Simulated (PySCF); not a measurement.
Computed properties of p-xylylene (C8H8), SMILES C=c1ccc(=C)cc1

p-xylylene (C₈H₈), SMILES C=c1ccc(=C)cc1. Geometry: B3LYP-D3(BJ)/def2-SVP. Other conformers were not sampled. All values are computed for the isolated molecule unless a solvent is named; none is compared with measurement here.

**Structure.** The optimised structure has D2h symmetry. All 42 harmonic modes at B3LYP-D3(BJ)/def2-SVP (PySCF) are real, so it is a minimum. With heavy atoms numbered as in [CH2:1]=[c:2]1[cH:3][cH:4][c:5](=[CH2:6])[cH:7][cH:8]1, the shortest bond between them is C3–C4 at 1.352 Å and the longest C5–C7 at 1.462 Å.

**Vibrations.** The strongest infrared lines (harmonic, unscaled, degenerate partners summed) lie at 906 cm⁻¹ (100 km/mol, H 58 %, C 42 %), 3185 cm⁻¹ (30 km/mol, H 91 %, C 9 %), 490 cm⁻¹ (25 km/mol, C 55 %, H 45 %). The softest mode is at 109 cm⁻¹ and the zero-point energy is 83.1 kcal/mol.

**Electronic structure.** r2SCAN/def2-TZVP (PySCF) places the frontier levels at -5.22 and -2.55 eV, a gap of 2.67 eV, and gives a dipole moment of 0.00 D. PBE/def2-TZVP (PySCF) at the same geometry gives -5.10 and -2.64 eV, so its gap is 0.21 eV narrower. An orbital gap is neither the optical nor the fundamental gap.

**Excitations.** TDA-M06-2X/def2-SVPD (PySCF) has S1 at 4.87 eV (255 nm, f = 1.268, bright); the most intense of the 6 singlets computed lies at 4.87 eV (f = 1.27). T1 (TDA) is at 2.17 eV, 2.70 eV under S1. TDA-PBE/def2-SVPD (PySCF) puts S1 at 4.00 eV. No vertical singlet excitation falls in the visible range (under 3.1 eV).

**NMR.** GIAO shifts at PBE0/pcSseg-1 (PySCF) (non-relativistic, atoms alike by connectivity averaged): ¹³C from 124.7 to 148.7 ppm against TMS; ¹H from 5.5 to 6.7 ppm against TMS.

**Solvation.** SMD-M06-2X/6-31G* (PySCF) gives -0.4 kcal/mol in water, -5.1 kcal/mol in tetrahydrofuran, -4.4 kcal/mol in methanol (1 M in both phases, gas-phase geometry); of these solvents tetrahydrofuran holds the molecule best.
